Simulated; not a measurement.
Input (SVWN5/def2-TZVPD):

Input for the program:
```yaml
crystal:
  periodic: [false, false, false]
  atoms:
    - {symbol: C, position_ang: [-1.25217804, 0.08561694, -0.04458645]}
    - {symbol: Si, position_ang: [0.46157010, 0.01567277, 0.01527222]}
    - {symbol: H, position_ang: [-1.72469201, -0.91091932, -0.03607898]}
    - {symbol: H, position_ang: [1.50208563, -1.09640226, 0.07795189]}
    - {symbol: H, position_ang: [1.27369327, 1.27420114, 0.01183472]}
basis:
  gaussian:
    orbitals: def2-TZVPD
hamiltonian:
  xc: {name: SVWN5}
total_charge: -1
output: {forces: true}
```

Output:

```
Functional definition: SVWN5
integrals: 0.02 GiB planned
602 factors; their error is unknown
mean field: 0.24 GiB planned
mean field evaluation 1: about -8913.0110 eV, gradient 4.8e1 eV
mean field evaluation 2: about -8844.0614 eV, gradient 1.1e2 eV
mean field evaluation 4: about -8919.5167 eV, gradient 6.5e0 eV
mean field evaluation 8: about -8919.6322 eV, gradient 1.8e-1 eV
mean field evaluation 16: about -8919.6217 eV, gradient 1.7e-4 eV
mean field -8919.62166170 eV, -327.7900501307 hartree, gradient 1.1e-5 eV, S^2 0.000000; 0 other end points of the search recorded, 0 dependent functions left out
the calculation of the forces begins
reference -8919.62169902 eV, -327.7900515022 hartree; 12, 12 occupied and 95, 95 virtual orbitals, 602 factors
Total energy: -8919.62169902 eV, -327.7900515022 hartree
Atom 0 at    -1.252178     0.085617    -0.044586 Å, force     0.320969     0.287260     0.003815 eV/Å
Atom 1 at     0.461570     0.015673     0.015272 Å, force    -0.468455    -0.008446    -0.015684 eV/Å
Atom 2 at    -1.724692    -0.910919    -0.036079 Å, force    -0.135373    -0.285678     0.002442 eV/Å
Atom 3 at     1.502086    -1.096402     0.077952 Å, force     0.172480    -0.187654     0.010472 eV/Å
Atom 4 at     1.273693     1.274201     0.011835 Å, force     0.110379     0.194518    -0.001045 eV/Å
Dipole moment:     0.567651    -0.243757     0.025259 e Å
```

It need not be the lowest isomer of its formula. Whether it binds its extra electron was not tested at this geometry.
